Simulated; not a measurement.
A user runs the unnamed code on ZnCo₃ (I4/mmm, 4 atoms in the cell) and asks whether the run is sound. The aim is a self-consistent single point with DFT, PBEsol, plane waves, default PAW files made with PBE.

Input:

Input for the unnamed code:
```yaml
crystal:
  lattice:
    - [-1.785315, 1.785315, 3.583515]
    - [1.785315, -1.785315, 3.583515]
    - [1.785315, 1.785315, -3.583515]
  atoms:
    - { symbol: Zn, position: [0.000000, 0.000000, 0.000000] }
    - { symbol: Co, position: [0.750000, 0.250000, 0.500000], spin: 3.0 }
    - { symbol: Co, position: [0.250000, 0.750000, 0.500000], spin: 3.0 }
    - { symbol: Co, position: [0.500000, 0.500000, 0.000000], spin: 3.0 }
basis:
  ecutwfc: 210.0
kpoints:
  mp_grid: { grid: [7, 7, 7] }
hamiltonian:
  xc: pbesol
  pseudopotentials: { kind: paw }
magnetization:
  spin_polarized: true
scf:
  occupations: { method: fermi_dirac, width: 0.1 }
output:
  forces: true
  eigenvalues: true
  stress: true
```

The program printed (abridged):

```
WARN basis.ecutwfc = 210 eV is below the records' recommended cutoff, and the density's cutoff is lower with it unless basis.ecutrho_ratio is high enough to …
   [... lines left out ...]
Basis set: ecut = 210 eV, 313 PW (Γ), exchange–correlation on 48×48×48 points (8 copies of the dense FFT grid, shifted against one another)
Bands: 44, of which v1, the nominal top of the filled ones, is band 32 counted from 1 (31 counted from 0)
Symmetry: 16 space group operations
Space group: I4/mmm (ITA 139), of the structure as read, at distance tolerance 3.6e-5 Å
Magnetic group: BNS 139.531 (UNI 1191), of the structure as read, at distance tolerance 3.6e-5 Å
k-points: 40 of 343
PAW frozen core: Zn, regenerated for the run's functional, and the local potential with it
PAW frozen core: Co, regenerated for the run's functional, and the local potential with it
Initial density: superposition of atomic densities (chi_scale 0.1, normalization cell)
Starting moments: Σ|m| = 9 μB on 3 of 4 sites
Initial wavefunctions: pseudopotential atomic-orbital guess
Eigensolver: davidson
Functional: x = pbesol(κ = 0.804, μ = 0.12345679012345678), c = pbesol(β = 0.046)
SCF iter   1: F=—  HF=-18518.769632 eV  |F-HF|=—  |Δ(HF+E_count)|=         —  Δρ=2.84e-1 (↑2.84e-1 ↓1.09e-1)  dr2=2.56e1  dr2_m=5.17e0  M=5.675 μB ∫|m|=5.994 μB  β_m=0.30  ethr=3.10e-3  ⟨swp⟩=5.4  Hψ=11494  notcnv=0  defer=15
Mixer restart at iter 1: flushing history
all-band conjugate gradients solve this SCF's bands
preconditioner: auto → Kerker (q_TF=auto, 2.878 Å⁻¹)
   [... lines left out ...]
SCF iter  13: F=—  HF=-18506.949639 eV  |F-HF|=—  |Δ(HF+E_count)|=   5.64e-8  Δρ=1.20e-5 (↑1.96e-6 ↓1.20e-5)  dr2=5.17e-8  dr2_m=1.34e-8  M=4.337 μB ∫|m|=4.792 μB  β_m=0.99  ethr=1.30e-9  ⟨swp⟩=2.1  Hψ=4402  notcnv=0  defer=275
SCF iter  14: F=-18506.949639 eV  HF=-18506.949639 eV  |F-HF|=4.49e-8  |Δ(HF+E_count)|=   6.62e-9  Δρ=1.05e-5 (↑1.40e-6 ↓1.05e-5)  dr2=5.43e-8  dr2_m=9.10e-9  M=4.337 μB ∫|m|=4.792 μB  ethr=8.20e-11  ⟨swp⟩=6.9  Hψ=12278  notcnv=0
SCF 1 converged in 14 iterations: F = -18506.949639 eV  dr2 = 5.43e-8
Magnetization: 4.3368 μB (33.6684 up, 29.3316 down)
Absolute magnetization: 4.7901 μB (∫|ρ↑−ρ↓|, with the PAW one-centre terms)
Spin contamination: 0.0793 ħ² per cell (⟨S²⟩ above its minimum at these occupations)
Per-site moments (μB) at R_I (Å): [(-0.041639398813632385, 1.0414868830196005), (1.4919512436842672, 1.0414868830196002), (1.491951243684267, 1.0414868830196002), (1.558113970524475, 1.0414868830196005)]
Free energy (F): -18506.949639 eV
Internal energy: -18506.732338 eV  (E = F + TS)
E sigma→0 (E₀):  -18506.840988 eV
Entropy (-TS):   -0.217301 eV (-54.325 meV/atom)
Fermi energy:    15.720541 eV
--- Forces (eV/Å), atoms counted from 1 ---
  atom   1  Zn     0.00000000     0.00000000     0.00000000
   [... zero for the other atoms too ...]
--- Stress (GPa, compression-positive) ---
      -33.598195      -0.000000      -0.000000
       -0.000000     -33.598195       0.000000
       -0.000000      -0.000000     -41.551364
  P = ⅓ Tr σ = -36.2493 GPa (-362.493 kbar)
  The stress holds the Pulay correction. Without it, at fixed plane waves, as pw.x and ABINIT print it: P = -843.2478 GPa
```

Question: Can these results be used? Check the input.

Answer: The run is not sound. The fault is a basis or grid far too coarse for these potentials. Far below the cutoff that the potentials were made for, the basis cannot represent the orbitals near the nuclei, and energies, forces and above all the stress go wrong. To fix it, restore the cutoff that the potentials need and check convergence. The run converged in 14 iterations without an error; against the sound input the free energy goes up by 13.2 eV/atom, the pressure goes from -7.30 to -36.25 GPa and the size of the net moment goes from 1.14 to 1.08 μB/atom. At a fixed set of plane waves, without the program's Pulay estimate, the pressure is -843.25 GPa against -7.47 GPa.

An input that runs soundly differs in these lines (not the only fix; some lines may just follow from the change or write a value another way):
```diff
-  ecutwfc: 210.0
+  ecutwfc: 420.0
```

With that input, the run converged in 16 iterations: free energy E − TS (on the zero of these files) -18559.7199 eV; Fermi level (on the code's own zero) 16.83 eV; pressure -7.30 GPa; size of the cell's spin moment 4.57 μB (DFT, PBEsol, plane waves, default PAW files made with PBE).

On the sound input: the starting cell comes from a database of computed structures (which also holds hypothetical and non-ambient phases and stackings), without a prior relaxation at this level. The magnetic order is the one reached from the typed start; others were not searched systematically. With a pressure of about -7 GPa the cell is away from its equilibrium volume at this level. The unnamed code's pressure includes its estimate of the finite-basis (Pulay) stress.
